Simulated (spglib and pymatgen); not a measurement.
Space group I4/mmm (No. 139); a = 6.6951 Å, b = 6.6951 Å, c = 5.4152 Å, α = 90.00°, β = 90.00°, γ = 90.00°

```json
[
 {"atom": "Er", "site": "2a", "symmetry": "4/mmm", "x": "0.0000", "y": "0.0000", "z": "0.0000"},
 {"atom": "Ti", "site": "4d", "symmetry": "-4m2", "x": "0.0000", "y": "0.5000", "z": "0.2500"},
 {"atom": "Ga", "site": "8h", "symmetry": "m.2m", "x": "0.3030", "y": "0.3030", "z": "0.0000"}
]
```

Task: What layers does a cut along (101) meet, and what is the surface unit cell?

Result: Surface mesh 5.454 Å × 5.454 Å, angle 104.3°, area 28.83 Å². The stacking repeats (up to a lateral shift) every 4.210 Å. Layers (atoms within 0.1 Å grouped), per mesh:

```csv
layer,height (Å),atoms,gap to next (Å)
1,0.00,Ga2,0.22
2,0.22,Ti,1.05
3,1.28,Er,1.05
4,2.33,Ti,0.22
5,2.55,Ga2,1.66
```

Coordinates from mp-11435 of the Materials Project (computed, not measured). (spglib and pymatgen; tolerance 0.01 Å.)
